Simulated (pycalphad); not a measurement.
CALPHAD calculation (pycalphad, COST 507 light-alloy database (1999)), 1 atm. The data set is of 1999 and partly superseded. Phase fractions are per mole of atoms.

### Question
Give the equilibrium state of Li-4.1Al-73Mg (at.%) at 650 K.

### Answer
hcp, fraction 0.623, with 2.1 Al, 79.7 Mg at.%; bcc, fraction 0.327, with 1.9 Al, 70.3 Mg at.%; ALLI, fraction 0.050, with 42.8 Al, 7.2 Mg at.%.

### Question
Give the equilibrium state of Li-4.1Al-73Mg (at.%) at 750 K.

### Answer
bcc, fraction 0.471, with 2.8 Al, 71.2 Mg at.%; hcp, fraction 0.415, with 3.0 Al, 79.1 Mg at.%; liquid, fraction 0.114, with 13.3 Al, 58.4 Mg at.%.

Database names, with the compositions (at.%) that they take in these runs: ALLI: Li 50 Al 42 Mg 7.
